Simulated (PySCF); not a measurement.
Gas-phase reaction: 2 GeCl3 + 2 Br2 = 2 GeBr2 + 3 Cl2

Energies from PySCF (xtb for GFN2), thermal terms from the rigid-rotor harmonic-oscillator model, ideal gas at 1 bar. † marks an energy on the PBE0/def2-TZVP geometry and frequencies; other levels use their own. 6-31G* has spherical d functions here. Open shells (unrestricted): GeCl3 (multiplicity 2); the rest are closed-shell singlets. GFN2 has no spin-polarisation term. B3LYP is the form with VWN-RPA correlation. Br, Ge: all electrons, no relativistic terms. GeCl3: computed as isolated molecules; such fragments, hydroxides, amides, oligomers or adducts are transient or little studied in the gas.

B3LYP/6-31G* gives ΔH°(298 K) = 288 kJ.

Problem. What do r2SCAN/def2-TZVP†, PBE0/def2-TZVP, GFN2-xTB give?

Solution. r2SCAN/def2-TZVP†: 328 kJ; PBE0/def2-TZVP: 299 kJ; GFN2-xTB: 174 kJ. For scale, ΔH°(298 K) is 288 kJ at this level, 289 kJ at ωB97M-V/def2-TZVP†, and runs from 174 to 389 kJ over the 19 levels computed († marks an energy on the PBE0/def2-TZVP geometry).
